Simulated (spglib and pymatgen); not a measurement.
Film: Rb3AlF6, Fm-3m (No. 225), a = b = c = 8.8446 Å, α = β = γ = 90.00°.

Substrate: ZnO, P6₃mc (No. 186), a = b = 3.2373 Å, c = 5.2221 Å, α = β = 90.00°, γ = 120.00°; face (100).

**Question.** How well do low-index faces of Rb3AlF6 match ZnO (100)? Give a small common cell within about 3 % in length and 1 % in angle.

**Answer.** One answer among several that fit: lattice matching after Zur and McGill, cells up to 250 Å², about 3 % in length and 1 % in angle, strain as put on the film; geometry alone, chemistry at the interface ignored.

```csv
film face,film meshes,substrate meshes,area (Å²),side 1 (Å),side 2 (Å),angle (°),strain 1 (%),strain 2 (%)
(001),none,–,–,–,–,–,–,–
(110),none,–,–,–,–,–,–,–
(111),none,–,–,–,–,–,–,–
(211),2,11,186.0,6.14,30.27,89.4,-1.8,-1.2
```

ZnO: The structure is the DFT-relaxed one (GGA, GGA+U or r2SCAN) of Materials Project entry mp-2133.

Structure: Materials Project mp-1113633, relaxed with DFT. Analysis: spglib and pymatgen, 0.01 Å.
